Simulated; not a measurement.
# Bands, cutoff and cost in G0W0 for BaNaLaWO6 (F-43m), part 2 of 2

Wanted: a G0W0 gap for BaNaLaWO6 (F-43m) that is converged in bands and cutoff, or an estimate of the limit.

G0W0 on PBE, plane waves, PAW; PAW set soft_1. Known limits of the many-body steps: not at the basis limit; f levels unsure; no spin-orbit coupling; coarse k mesh.

So far. Step 4 (886 empty bands, screening to 180 eV): Against the run with 4×4×4 mesh, 412 empty bands, screening to 108 eV, PAW set soft_1 files, the gap moves by +0.05 eV.

### Step 5. Changing the k mesh: 2×2×2 mesh, 412 empty bands, screening to 108 eV, PAW set soft_1 files

A second mesh at equal bands and cutoff isolates the sampling error. Bands and cutoff differ from the step before, so it is read against an earlier run that matches them.

Contents of input.yaml:

```yaml
crystal:
  lattice:
    - [0.0, 4.32373871, 4.32373871]
    - [4.32373871, 0.0, 4.32373871]
    - [4.32373871, 4.32373871, 0.0]
  atoms:
    - { symbol: Na, position: [0.75, 0.75, 0.75] }
    - { symbol: Ba, position: [0.25, 0.25, 0.25] }
    - { symbol: La, position: [0.0, 0.0, 0.0] }
    - { symbol: W, position: [0.5, 0.5, 0.5] }
    - { symbol: O, position: [0.7244845028, 0.2755154972, 0.2755154972] }
    - { symbol: O, position: [0.2755154972, 0.7244845028, 0.7244845028] }
    - { symbol: O, position: [0.7244845028, 0.7244845028, 0.2755154972] }
    - { symbol: O, position: [0.2755154972, 0.2755154972, 0.7244845028] }
    - { symbol: O, position: [0.2755154972, 0.7244845028, 0.2755154972] }
    - { symbol: O, position: [0.7244845028, 0.2755154972, 0.7244845028] }
kpoints:
  mp_grid: { grid: [2, 2, 2] }
hamiltonian:
  xc: pbe
  pseudopotentials: { kind: paw, paw: { folder: soft_1 } }
scf:
  occupations: { method: fixed }
gw:
  n_empty_bands: 412
  ecut_chi: 108
  qp_bands: [v3, c3]
  qp_kpoints: band_edges
  screening: { model: contour_deformation }
```

Run with:

```console
> dft run input.yaml --threads 2 --pin off --max-ram 92160MiB --backend cuda --events-out ev --progress --plain --runs-dir out --devices 1 --max-vram 13GiB
```

Numbers of over 12 decimals in the logs are rounded to 6 here.

Output:

```text
GPUs: using 1 of 1 available (devices: 1).
[...]
GPU FFT provider: cuFFT
GPU libraries: cuBLAS 13.8.2, cuFFT 12.4.0, cuSOLVER 12.3.4
Crystal: 10 atoms, lattice volume = 161.662 Å³
Basis set: ecut = 420 eV, 3143 PW (Γ)
Bands: 50, of which v1, the nominal top of the filled ones, is band 40 counted from 1 (39 counted from 0)
Symmetry: 24 space group operations
[...]
k-points: 3 of 8
[...]
1    39      7.0471   -24.9476     4.6546   -19.8419  0.7199     6.5919     6.5961  root
[...]
2    40      7.3723   -25.5355     4.7197   -20.4042  0.7202     6.9574     6.9607  root
     2    41      9.8877   -12.2779    -4.3975   -17.4127  0.7868    10.6326    10.6250  root
     2    42     11.3540   -16.5493    -4.4386   -22.0349  0.7503    12.4209    12.4010  root
     2    43     11.3540   -16.5493    -4.4386   -22.0349  0.7503    12.4209    12.4010  root
[key lines of the parts left out:]
SCF converged after 11 iterations
Free energy (F): -27488.091996 eV
Fermi energy:    7.393397 eV
```

The job ended after 8.9 s (1 × NVIDIA H100 80GB HBM3 (shared by 6 runs) with 2 threads of AMD EPYC 7R13 (Zen 3), shared host; peak memory 1.3 GiB; 8 s of CPU time).

Numbers from this step:

| Quantity | Value |
| --- | --- |
| bands summed | 452 |
| RPA ε∞ on this mesh (eigenvalues) | 4.902, 4.902, 4.902 |
| plane waves in the screening matrix | 411 |
| G0W0 gap on the mesh | 3.637 eV |
| k of the valence top | 0, 0, 0 |
| k of the conduction bottom | 0, -0.5, -0.5 |
| starting gap on the mesh | 2.494 eV |
| least direct G0W0 gap on the computed points | 3.664 eV |

Against the run with 4×4×4 mesh, 412 empty bands, screening to 108 eV, PAW set soft_1 files, the gap moves by −0.06 eV, while the start moved by −0.03 eV.

### Step 6. Changing the frequency model: 4×4×4 mesh, 886 empty bands, screening to 180 eV, plasmon pole, PAW set soft_1 files

A plasmon pole stands in for the full frequency dependence of the screening; this run shows what that costs in accuracy. Bands and cutoff differ from the step before, so it is read against an earlier run that matches them.

Changes to input.yaml since step 5:

```diff
@@ -17,3 +17,3 @@
 kpoints:
-  mp_grid: { grid: [2, 2, 2] }
+  mp_grid: { grid: [4, 4, 4] }
 hamiltonian:
@@ -24,6 +24,6 @@
 gw:
-  n_empty_bands: 412
-  ecut_chi: 108
+  n_empty_bands: 886
+  ecut_chi: 180.0
   qp_bands: [v3, c3]
   qp_kpoints: band_edges
-  screening: { model: contour_deformation }
+  screening: { model: godby_needs }
```

Output:

```text
GPUs: using 1 of 1 available (devices: 1).
[...]
GPU FFT provider: cuFFT
GPU libraries: cuBLAS 13.8.2, cuFFT 12.4.0, cuSOLVER 12.3.4
Crystal: 10 atoms, lattice volume = 161.662 Å³
Basis set: ecut = 420 eV, 3143 PW (Γ)
Bands: 50, of which v1, the nominal top of the filled ones, is band 40 counted from 1 (39 counted from 0)
Symmetry: 24 space group operations
[...]
k-points: 8 of 64 (time reversal used)
[...]
1    39      7.1976   -25.1809     4.4770   -20.1500  0.7566     6.6416     6.6438  root
[...]
7    40      7.1357   -25.2054     4.4378   -20.1951  0.7590     6.5609     6.5632  root
     7    41     10.5801   -14.0150    -4.4145   -19.3221  0.8043    11.4771    11.4726  root
     7    42     10.7318   -14.9219    -4.3890   -20.2716  0.7981    11.6978    11.6925  root
     7    43     11.3392   -16.5252    -4.4628   -22.0118  0.7847    12.3710    12.3630  root
[key lines of the parts left out:]
SCF converged after 11 iterations
Free energy (F): -27488.223744 eV
Fermi energy:    7.361232 eV
```

The job ended after 1.7 min (1 × NVIDIA H100 80GB HBM3 (shared by 6 runs) with 2 threads; peak memory 6.3 GiB).

This step gave:

| Property | Result |
| --- | --- |
| bands summed | 926 |
| plasmon-pole fit frequency | 26.12 eV |
| RPA ε∞ on this mesh (eigenvalues) | 4.374, 4.374, 4.374 |
| plane waves in the screening matrix | 893 |
| G0W0 gap on the mesh | 3.713 eV |
| k of the valence top | 0, 0, 0 |
| k of the conduction bottom | 0, -0.5, -0.5 |
| starting gap on the mesh | 2.524 eV |
| least direct G0W0 gap on the computed points | 3.742 eV |

Against the run with 4×4×4 mesh, 886 empty bands, screening to 180 eV, PAW set soft_1 files, the gap moves by −0.03 eV.

### Step 7. Changing the files and raising the bands: 4×4×4 mesh, 1314 empty bands, screening to 234 eV, hard PAW files

Other atomic data (hard PAW) test the pseudisation: the cutoff goes from 420 to 930 eV and the valence electrons from 80 to 94, which opens shells that were frozen. Bands and screening cutoff change too, so the step is no clean test of the files.

This step: G0W0 on PBE, plane waves, PAW.

Changes to input.yaml since step 6:

```diff
@@ -20,3 +20,3 @@
   xc: pbe
-  pseudopotentials: { kind: paw, paw: { folder: soft_1 } }
+  pseudopotentials: { kind: paw, source: dft }
 scf:
@@ -24,6 +24,6 @@
 gw:
-  n_empty_bands: 886
-  ecut_chi: 180.0
+  n_empty_bands: 1314
+  ecut_chi: 234.0
   qp_bands: [v3, c3]
   qp_kpoints: band_edges
-  screening: { model: godby_needs }
+  screening: { model: contour_deformation }
```

Output:

```text
GPUs: using 1 of 1 available (devices: 1).
[...]
GPU FFT provider: cuFFT
GPU libraries: cuBLAS 13.8.2, cuFFT 12.4.0, cuSOLVER 12.3.4
Crystal: 10 atoms, lattice volume = 161.662 Å³
Basis set: ecut = 930 eV, 10417 PW (Γ)
Bands: 57, of which v1, the nominal top of the filled ones, is band 47 counted from 1 (46 counted from 0)
Symmetry: 24 space group operations
[...]
k-points: 8 of 64 (time reversal used)
[...]
1    46      7.7526   -25.1836     4.2133   -20.1479  0.7157     6.9164     6.9303  root
[...]
7    47      7.6910   -25.2224     4.1753   -20.2075  0.7184     6.8369     6.8515  root
     7    48     11.1414   -13.9759    -4.6809   -19.2851  0.7722    11.7751    11.7697  root
     7    49     11.2926   -14.8803    -4.6833   -20.2324  0.7647    11.9676    11.9613  root
     7    50     11.9025   -16.4864    -4.8312   -21.9812  0.7457    12.5735    12.5661  root
[key lines of the parts left out:]
SCF converged after 12 iterations
Free energy (F): -34997.008876 eV
Fermi energy:    7.915962 eV
```

The job ended after 2.8 min (1 × NVIDIA H100 80GB HBM3 (shared by 6 runs) with 2 threads; peak memory 6.5 GiB; 4.2 min of CPU time).

Numbers from this step:

```
bands summed                                 : 1361
RPA ε∞ on this mesh (eigenvalues)            : 4.372, 4.372, 4.372
plane waves in the screening matrix          : 1363
G0W0 gap on the mesh                         : 3.803 eV
k of the valence top                         : 0, 0, 0
k of the conduction bottom                   : 0, -0.5, -0.5
starting gap on the mesh                     : 2.527 eV
least direct G0W0 gap on the computed points : 3.830 eV
```

Against the run with 4×4×4 mesh, 886 empty bands, screening to 180 eV, PAW set soft_1 files, the gap moves by +0.06 eV.

### Step 8. Side by side

Times are wall times on 1 × NVIDIA H100 80GB HBM3 (shared by 6 runs) with 2 threads of AMD EPYC 7R13 (Zen 3), shared host, good to a factor of about two.

| mesh | files | frequency | bands summed | cutoff (eV) | start (eV) | G0W0 (eV) | time | host memory (GiB) |
| --- | --- | --- | --- | --- | --- | --- | --- | --- |
| 4×4×4 | PAW set soft_1 | contour deformation | 185 | 54 | 2.524 | 3.815 | 15 s | 1.3 |
| 4×4×4 | PAW set soft_1 | contour deformation | 452 | 108 | 2.524 | 3.695 | 36 s | 1.7 |
| 4×4×4 | PAW set soft_1 | contour deformation | 926 | 180 | 2.524 | 3.744 | 83 s | 2.9 |
| 2×2×2 | PAW set soft_1 | contour deformation | 452 | 108 | 2.494 | 3.637 | 8.9 s | 1.3 |
| 4×4×4 | PAW set soft_1 | plasmon pole | 926 | 180 | 2.524 | 3.713 | 1.7 min | 6.3 |
| 4×4×4 | hard PAW | contour deformation | 1361 | 234 | 2.527 | 3.803 | 2.8 min | 6.5 |

The parts of the quasiparticle energy at the two band edges (eV; QP = start + Σx + Σc − Vxc):

| run | edge | start | Σx | Σc | Vxc | Z | QP |
| --- | --- | --- | --- | --- | --- | --- | --- |
| 185 bands | valence top | 7.36 | -25.52 | 4.87 | -20.48 | 0.73 | 7.19 |
| 185 bands | conduction bottom | 9.88 | -12.44 | -3.86 | -17.43 | 0.80 | 11.01 |
| 452 bands | valence top | 7.36 | -25.52 | 4.63 | -20.48 | 0.72 | 6.95 |
| 452 bands | conduction bottom | 9.88 | -12.44 | -4.22 | -17.43 | 0.79 | 10.64 |
| 926 bands | valence top | 7.36 | -25.52 | 4.41 | -20.48 | 0.72 | 6.73 |
| 926 bands | conduction bottom | 9.88 | -12.44 | -4.39 | -17.43 | 0.79 | 10.48 |

### Step 9. Summary of results

- 185 bands, 54 eV: 3.815 eV
- 452 bands, 108 eV: 3.695 eV
- 926 bands, 180 eV: 3.744 eV
- mesh and start: 4×4×4, PBE

**Reading.** From 185 to 926 bands the gap moves by −0.07 eV while the time grows 5.4-fold. Σc changes by −0.46 eV at the valence top and −0.53 eV at the conduction bottom, so the levels themselves move more than the gap between them. The gap turns back along the series, so no limit is drawn from it. On the 2×2×2 mesh in place of 4×4×4 the gap differs by −0.06 eV, of which −0.03 eV is already in the start. The plasmon-pole model gives −0.03 eV against contour deformation, 3 % of the correction, and saved no time in this program. With hard PAW files and 1361 bands the gap is 3.80 eV. Empty 4f levels lie among the conduction bands. Their place in the start is unsure; it enters the screening, and the edge itself where they lie low. The many-body steps are scalar-relativistic: spin-orbit coupling is not in them.

[Paths, hosts, dates, memory and timing lines, banners, echoed tables and standing remarks are left out of the program output.]

[Logs are printed without paths, hosts, clocks, repeated set-up lines and the standing remarks that a program may print on its own settings, such as how far it seeks lower states.]

[Runs of the session that timed out or met a known fault of the program may be left out.]

[Cells called generated may have been cut or substituted from an entry of the Crystallography Open Database or the Materials Project.]

[Hosts, paths, dates, database ids (printed as entryN), source tags and the programs' standing remarks are cut or masked in the printed files.]
